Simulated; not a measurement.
**Several settings converged on GaN (R3m, 2 atoms in the cell)**

```
GaN
1.0
    0.00000     2.24870     2.24870
    2.24870     0.00000     2.24870
    2.24870     2.24870     0.00000
Ga N
1 1
Cartesian
  0.02887   0.02887   0.02887
  1.12435   1.12435   1.12435
```

Base method: PBE (plane waves, PAW).

Base settings: basis.ecutwfc = 420 eV; kpoints.mp_grid.grid = 9 9 9; hamiltonian.xc = pbe; hamiltonian.pseudopotentials = {kind: paw} (the program's default PAW files); scf.occupations.method = fermi_dirac; scf.occupations.width = 0.02 eV.

The count of work is k-points × plane waves × bands × iterations; it is no time. 

**The cutoff for other potential files**

Level: DFT, PBE, plane waves, norm-conserving files (source: dft).

In this ladder: hamiltonian.pseudopotentials = {kind: nc, source: dft}.

The second cell is the first with its lattice scaled by 0.98.

The mesh stays at the base's, so the ladder's end is converged at best in this setting alone.

The first pressure column holds the program's estimate of the finite-basis (Pulay) stress, which hides part of the cutoff error; the other is without it.

```csv
basis.ecutwfc,free energy less the last step's (meV/atom),energy of the compressed cell less the first (meV/atom),pressure (GPa),pressure without the Pulay estimate (GPa),largest difference of a force vector from the last step's (eV/Å),count of work / last
560 eV,15422.96,132.27,7.93,-871.36,0.247,0.13
680 eV,3554.65,52.19,4.93,-302.47,0.018,0.15
870 eV,177.78,57.31,7.25,-18.16,0.001,0.21
1055 eV,7.04,56.28,6.89,5.79,0.003,0.28
1240 eV,1.83,56.09,6.86,6.85,0.001,0.35
1490 eV,1.24,56.02,6.84,6.79,0.001,0.47
1860 eV,0.33,55.91,6.82,6.80,0.000,0.64
2480 eV,0.00,55.89,6.82,6.81,0.000,1.0
```

Coarsest basis.ecutwfc that holds the energy of the compressed cell less the first within 2 meV/atom of the last step, with all finer ones: 870 eV, at 0.21 of the last step's count of work; the step before is off by 3.7 meV/atom.

Coarsest basis.ecutwfc that holds the free energy within 5 meV/atom of the last step, with all finer ones: 1240 eV, at 0.35 of the last step's count of work; the step before is off by 7.0 meV/atom.

Coarsest basis.ecutwfc that holds the pressure without the Pulay estimate within 0.1 GPa of the last step, with all finer ones: 1240 eV, at 0.35 of the last step's count of work; the step before is off by 1.0 GPa.

The energy difference between the two cells stays within 1 meV/atom of the last step's from 1055 eV on, the total only from 1860 eV on: much of the error is common to both cells and cancels.

At the lowest cutoff the pressure without the Pulay estimate lies 878 GPa under the last step's, the usual sign of Pulay stress in an incomplete plane-wave basis.

**The relaxed cell against the cutoff**

On GaN (F-43m, 2 atoms in the cell): atoms on their sites.

In this ladder: relax = cell and atoms.

The mesh stays at the base's, so the ladder's end is converged at best in this setting alone.

```tsv
basis.ecutwfc	relaxed volume (Å³/atom)	relaxation steps
295 eV	11.754	13
355 eV	11.744	10
420 eV	11.762	7
505 eV	11.760	5
630 eV	11.761	5
840 eV	11.761	5
```

Coarsest basis.ecutwfc that holds the relaxed volume within 0.012 Å³/atom of the last step, with all finer ones: 420 eV; the step before is off by 0.017 Å³/atom.

On the base run: the starting cell has typed, rounded lattice constants, without a prior relaxation at this level. Its lattice was rescaled by up to half a per cent. One atom was moved a little off its site on purpose.

Keys are those of the program.
